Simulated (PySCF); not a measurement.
Gas-phase reaction: 2 SnH₂Cl₂ ⇌ SnHCl + 2 H + SnHCl₃

Energies from PySCF (xtb for GFN2), thermal terms from the rigid-rotor harmonic-oscillator model, ideal gas at 1 bar. † marks an energy on the PBE0/def2-TZVP geometry and frequencies; other levels use their own. MP2 and CCSD(T) freeze the core. Open shells (unrestricted): H (multiplicity 2); the rest are closed-shell singlets. GFN2 has no spin-polarisation term. B3LYP is the form with VWN-RPA correlation. Sn: scalar-relativistic def2 core potential, no spin-orbit coupling. SnH₂Cl₂, SnHCl, SnHCl₃: computed as isolated molecules; such fragments, hydroxides, amides, oligomers or adducts are transient or little studied in the gas. MP2 isn't extrapolated to the basis-set limit; its ΔH°(298 K) is 444.7 kJ in def2-SVP and 450.4 kJ in def2-TZVPP. CCSD(T) isn't extrapolated to the basis-set limit; its ΔH°(298 K) is 458.2 kJ in def2-SVP and 477.9 kJ in def2-TZVPP. The harmonic model lacks anharmonicity and excited electronic states, which grow with temperature; levels with a mode under 35 cm⁻¹ are left out. Soft modes under 120 cm⁻¹ make the harmonic entropy rough for SnH₂Cl₂, SnHCl₃.

ΔH° and ΔS° at 298 K: B3LYP/def2-TZVP† 457 kJ, 220 J/K; BLYP/def2-TZVP† 434 kJ, 220 J/K; CCSD(T)/def2-SVP† 458 kJ, 220 J/K; GFN2-xTB 421 kJ, 220 J/K; MP2/def2-SVP† 445 kJ, 220 J/K.

With the heat capacities included, give log10 K (1 bar) at 600, 800, 1000, 1800, 2000 K from B3LYP/def2-TZVP†, BLYP/def2-TZVP†, CCSD(T)/def2-SVP†, GFN2-xTB, MP2/def2-SVP†.


| T (K) | B3LYP/def2-TZVP† | BLYP/def2-TZVP† | CCSD(T)/def2-SVP† | GFN2-xTB | MP2/def2-SVP† |
|---|---|---|---|---|---|
| 600 | -28.1 | -26.1 | -28.2 | -24.9 | -27.0 |
| 800 | -18.0 | -16.5 | -18.1 | -15.7 | -17.2 |
| 1000 | -12.0 | -10.8 | -12.0 | -10.1 | -11.3 |
| 1800 | -1.2 | -0.5 | -1.2 | -0.2 | -0.8 |
| 2000 | 0.2 | 0.8 | 0.2 | 1.0 | 0.5 |
